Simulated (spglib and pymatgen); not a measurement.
Simulated powder pattern, Co Kα, λ = 1.79026 Å (kinematic, ideal powder, no thermal factors, no anomalous dispersion; the 14 strongest lines at most, above 1 %, up to 2θ = 90°):

```json
[
 {"2θ (°)": "22.72", "I/Imax (%)": "74"},
 {"2θ (°)": "25.16", "I/Imax (%)": "52"},
 {"2θ (°)": "26.52", "I/Imax (%)": "15"},
 {"2θ (°)": "33.31", "I/Imax (%)": "54"},
 {"2θ (°)": "39.31", "I/Imax (%)": "100"},
 {"2θ (°)": "40.70", "I/Imax (%)": "37"},
 {"2θ (°)": "41.95", "I/Imax (%)": "22"},
 {"2θ (°)": "46.45", "I/Imax (%)": "18"},
 {"2θ (°)": "54.60", "I/Imax (%)": "14"},
 {"2θ (°)": "60.84", "I/Imax (%)": "13"},
 {"2θ (°)": "63.56", "I/Imax (%)": "24"},
 {"2θ (°)": "69.42", "I/Imax (%)": "17"},
 {"2θ (°)": "69.95", "I/Imax (%)": "12"},
 {"2θ (°)": "78.18", "I/Imax (%)": "12"}
]
```

Task: Which structure gives this pattern?
A) LiMnAsO4, Pnma (No. 62), a = 10.9159 Å, b = 6.2464 Å, c = 4.9993 Å, α = β = γ = 90.00°
B) Li2Mn3CoO8, C2/m (No. 12), a = 10.0440 Å, b = 5.8240 Å, c = 5.7965 Å, α = γ = 90.00°, β = 122.44°
C) Li4Mn3Cr3O12, F222 (No. 22), a = 5.6712 Å, b = 8.9216 Å, c = 16.9902 Å, α = β = γ = 90.00°
D) LiMnPO4, Pnma (No. 62), a = 10.5942 Å, b = 6.1786 Å, c = 4.7920 Å, α = β = γ = 90.00°

Result: A, LiMnAsO4, Pnma (No. 62), a = 10.9159 Å, b = 6.2464 Å, c = 4.9993 Å, α = β = γ = 90.00°

Other candidates: Li2Mn3CoO8, DFT-relaxed, Materials Project mp-1287701; LiMnPO4, DFT-relaxed, Materials Project mp-18997; Li4Mn3Cr3O12, DFT-relaxed, Materials Project mp-780881.

Coordinates from mp-20052 of the Materials Project (computed, not measured). Analysis: spglib and pymatgen, 0.01 Å.
